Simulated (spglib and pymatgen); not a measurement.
# TmRe$_{2}$ in P6₃/mmc

Space group P6₃/mmc (No. 194); a = b = 5.405 Å, c = 8.761 Å, α = β = 90.00°, γ = 120.00°

| atom | site | symmetry | x | y | z |
|---|---|---|---|---|---|
| Tm | 4f | 3m. | 0.3333 | 0.6667 | 0.0630 |
| Re | 2a | -3m. | 0.0000 | 0.0000 | 0.0000 |
| Re | 6h | mm2 | 0.3437 | 0.1719 | 0.2500 |

All Tm atoms are moved by 0.15 Å along [010], the rest is kept.

Task: What space group results, and how do the sites split?

Result: Orthorhombic, point group mm2 (order 4, from 24), Pearson symbol oS24. (No energy is implied.) Sites in one of the equivalent settings:

Space group Ama2 (No. 40); a = 8.7613 Å, b = 9.3612 Å, c = 5.4047 Å, α = 90.00°, β = 90.00°, γ = 90.00°

| atom | site | symmetry | x | y | z |
|---|---|---|---|---|---|
| Tm | 8c | 1 | 0.0630 | 0.1667 | 0.5278 |
| Re | 4a | ..2 | 0.0000 | 0.0000 | 0.0000 |
| Re | 4b | m.. | 0.7500 | 0.0859 | 0.2578 |
| Re | 4b | m.. | 0.2500 | 0.4141 | 0.2422 |
| Re | 4b | m.. | 0.2500 | 0.1719 | 0.0000 |

The structure is the DFT-relaxed one (GGA, GGA+U or r2SCAN) of Materials Project entry mp-1101985. Analysis: spglib and pymatgen, 0.01 Å.
